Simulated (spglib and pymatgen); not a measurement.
RbH₂(IO₃)₃: a form to analyse

Space group P1 (No. 1); a = 7.628 Å, b = 7.727 Å, c = 8.336 Å, α = 77.81°, β = 84.70°, γ = 83.52°

| atom | site | symmetry | x | y | z |
|---|---|---|---|---|---|
| Rb | 1a | 1 | 0.2752 | 0.1765 | 0.1931 |
| Rb | 1a | 1 | 0.5570 | 0.8058 | 0.5038 |
| H | 1a | 1 | 0.9977 | 0.5856 | 0.0096 |
| H | 1a | 1 | 0.4442 | 0.4881 | 0.8810 |
| H | 1a | 1 | 0.4008 | 0.0518 | 0.8301 |
| H | 1a | 1 | 0.8417 | 0.4005 | 0.6757 |
| I | 1a | 1 | 0.8212 | 0.1157 | 0.0027 |
| I | 1a | 1 | 0.0247 | 0.8704 | 0.6758 |
| I | 1a | 1 | 0.0688 | 0.6732 | 0.2590 |
| I | 1a | 1 | 0.5823 | 0.6937 | 0.0096 |
| I | 1a | 1 | 0.2497 | 0.3286 | 0.6607 |
| I | 1a | 1 | 0.7623 | 0.3170 | 0.4273 |
| O | 1a | 1 | 0.8717 | 0.1945 | 0.1849 |
| O | 1a | 1 | 0.0156 | 0.9544 | 0.9995 |
| O | 1a | 1 | 0.6507 | 0.9664 | 0.1010 |
| O | 1a | 1 | 0.8332 | 0.0341 | 0.6872 |
| O | 1a | 1 | 0.1937 | 0.0154 | 0.5746 |
| O | 1a | 1 | 0.9594 | 0.7926 | 0.4966 |
| O | 1a | 1 | 0.2837 | 0.7531 | 0.2500 |
| O | 1a | 1 | 0.1075 | 0.4540 | 0.3981 |
| O | 1a | 1 | 0.1114 | 0.5625 | 0.0669 |
| O | 1a | 1 | 0.8028 | 0.6606 | 0.9100 |
| O | 1a | 1 | 0.4648 | 0.8327 | 0.8422 |
| O | 1a | 1 | 0.5085 | 0.4659 | 0.9842 |
| O | 1a | 1 | 0.3222 | 0.5330 | 0.6958 |
| O | 1a | 1 | 0.0314 | 0.3404 | 0.7692 |
| O | 1a | 1 | 0.3732 | 0.1801 | 0.8426 |
| O | 1a | 1 | 0.5466 | 0.2379 | 0.4384 |
| O | 1a | 1 | 0.7276 | 0.5350 | 0.2900 |
| O | 1a | 1 | 0.7243 | 0.4209 | 0.6230 |

Primitive lattice vectors (Å):
```
7.6276  0.0000  0.0000
0.8721  7.6778  0.0000
0.7696  1.6840  8.1277
```

Compute the reciprocal basis b1, b2, b3 (a_i·b_j = 2π δ_ij).

rows in 1/Å:
```
 0.8237  -0.0936  -0.0586
 0.0000   0.8184  -0.1696
 0.0000   0.0000   0.7731
```

Zone volume 0.5211 Å⁻³.

Reduce the Γ-centred 6×6×4 Monkhorst–Pack mesh by symmetry and time reversal: how many points are left?

76 of 144.

The structure is the DFT-relaxed one (GGA, GGA+U or r2SCAN) of Materials Project entry mp-1192404. (spglib and pymatgen; tolerance 0.01 Å.)
